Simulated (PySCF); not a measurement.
trifluoroiodomethane (CF3I), singlet, geometry from GFN2-xTB (all electrons, no relativity); PBE0/STO-3G (PySCF).

PySCF was given this input:
```python
from pyscf import gto, scf, dft

mol = gto.M(
    atom='''
F    -1.66535810    1.18875203   -0.23640787
C    -1.18219702   -0.02355094   -0.03090795
F    -1.66741670   -0.47662579    1.11129972
F    -1.60546198   -0.81050249   -1.00399960
I     0.97240214    0.01937154    0.02542297
''',
    basis='sto-3g',
    verbose=4,
)

mf = dft.RKS(mol)
mf.xc = 'pbe0'
mf.level_shift = 0.3
mf.max_cycle = 100
mf.kernel()
```

It wrote (shortened):

```
PySCF version 2.14.0

[INPUT] verbose = 4
[INPUT] num. atoms = 5
[INPUT] num. electrons = 86
[INPUT] charge = 0
[INPUT] spin (= nelec alpha-beta = 2S) = 0
[INPUT] symmetry False subgroup None
[INPUT] Mole.unit = angstrom
[INPUT] Symbol           X                Y                Z      unit          X                Y                Z       unit  Magmom
[INPUT]  1 F     -1.665358100000   1.188752030000  -0.236407870000 AA   -3.147070708326   2.246415766721  -0.446746127992 Bohr   0.0
[INPUT]  2 C     -1.182197020000  -0.023550940000  -0.030907950000 AA   -2.234028593077  -0.044504826576  -0.058407560572 Bohr   0.0
[INPUT]  3 F     -1.667416700000  -0.476625790000   1.111299720000 AA   -3.150960898526  -0.900692207004   2.100052113106 Bohr   0.0
[INPUT]  4 F     -1.605461980000  -0.810502490000  -1.003999600000 AA   -3.033883445602  -1.531627729378  -1.897284273173 Bohr   0.0
[INPUT]  5 I      0.972402140000   0.019371540000   0.025422970000 AA    1.837573727541   0.036606905211   0.048042450573 Bohr   0.0

nuclear repulsion = 464.344940834001
number of shells = 23
number of NR pGTOs = 141
number of NR cGTOs = 47
basis = sto-3g
ecp = {}

******** <class 'pyscf.dft.rks.RKS'> ********
method = RKS
initial guess = minao
damping factor = 0
level_shift factor = 0.3
DIIS = <class 'pyscf.scf.diis.CDIIS'>
diis_start_cycle = 1
diis_space = 8
diis_damp = 0
SCF conv_tol = 1e-09
SCF conv_tol_grad = None
SCF max_cycles = 100
direct_scf = True
direct_scf_tol = 1e-13
XC library pyscf.dft.libxc version 7.1.2
    S. Lehtola, C. Steigemann, M. J. T. Oliveira, and M. A. L. Marques,  SoftwareX 7, 1–5 (2018)
XC functionals = pbe0
    C. Adamo and V. Barone,  J. Chem. Phys. 110, 6158 (1999)
    M. Ernzerhof and G. E. Scuseria,  J. Chem. Phys. 110, 5029 (1999)
radial grids:
    Treutler-Ahlrichs [JCP 102, 346 (1995); DOI:10.1063/1.469408] (M4) radial grids

becke partition: Becke, JCP 88, 2547 (1988); DOI:10.1063/1.454033
pruning grids: <function nwchem_prune>
grids dens level: 3
symmetrized grids: False
atomic radii adjust function: <function treutler_atomic_radii_adjust>
small_rho_cutoff = 0
Set gradient conv threshold to 3.16228e-05
Initial guess from minao.
tot grids = 78864
init E= -7164.14576865869
  HOMO = -0.520877298938471  LUMO = -0.00453926695565515  gap/eV = 14.05027
cycle= 1 E= -7184.78127590451  delta_E= -20.6  |g|= 0.924  |ddm|= 3.04
  HOMO = -0.175638889730081  LUMO = 0.222116426465773  gap/eV = 10.82347
cycle= 2 E= -7185.02643596107  delta_E= -0.245  |g|= 0.509  |ddm|= 1.91
  HOMO = -0.178230633340679  LUMO = 0.38702190001195  gap/eV = 15.38130
cycle= 3 E= -7185.09105737372  delta_E= -0.0646  |g|= 0.146  |ddm|= 0.431
  HOMO = -0.194113295212092  LUMO = 0.394644212727492  gap/eV = 16.02091
cycle= 4 E= -7185.09726729909  delta_E= -0.00621  |g|= 0.0415  |ddm|= 0.151
  HOMO = -0.193826032699988  LUMO = 0.394760867668051  gap/eV = 16.01627
cycle= 5 E= -7185.09780906819  delta_E= -0.000542  |g|= 0.0119  |ddm|= 0.047
  HOMO = -0.193916527881867  LUMO = 0.394611610281485  gap/eV = 16.01467
cycle= 6 E= -7185.09785967187  delta_E= -5.06e-05  |g|= 0.00375  |ddm|= 0.0155
  HOMO = -0.193878285245526  LUMO = 0.394598426453748  gap/eV = 16.01327
cycle= 7 E= -7185.0978652713  delta_E= -5.6e-06  |g|= 0.00127  |ddm|= 0.0054
  HOMO = -0.193857836448203  LUMO = 0.394601217486167  gap/eV = 16.01279
cycle= 8 E= -7185.09786598406  delta_E= -7.13e-07  |g|= 0.000458  |ddm|= 0.00199
  HOMO = -0.193855015605388  LUMO = 0.394597430599474  gap/eV = 16.01261
cycle= 9 E= -7185.09786608774  delta_E= -1.04e-07  |g|= 0.000179  |ddm|= 0.000782
  HOMO = -0.193853128997742  LUMO = 0.394598161468019  gap/eV = 16.01258
cycle= 10 E= -7185.09786610499  delta_E= -1.73e-08  |g|= 7.35e-05  |ddm|= 0.000325
  HOMO = -0.193852397691317  LUMO = 0.394598312564696  gap/eV = 16.01256
cycle= 11 E= -7185.09786610813  delta_E= -3.14e-09  |g|= 3.14e-05  |ddm|= 0.00014
  HOMO = -0.193852218009208  LUMO = 0.394598309578992  gap/eV = 16.01255
cycle= 12 E= -7185.09786610872  delta_E= -5.98e-10  |g|= 1.39e-05  |ddm|= 6.21e-05
  HOMO = -0.193854668138888  LUMO = 0.0945998519539439  gap/eV = 7.84925
Extra cycle  E= -7185.0978661088  delta_E= -7.28e-11  |g|= 1.15e-05  |ddm|= 8.5e-05
converged SCF energy = -7185.0978661088
```
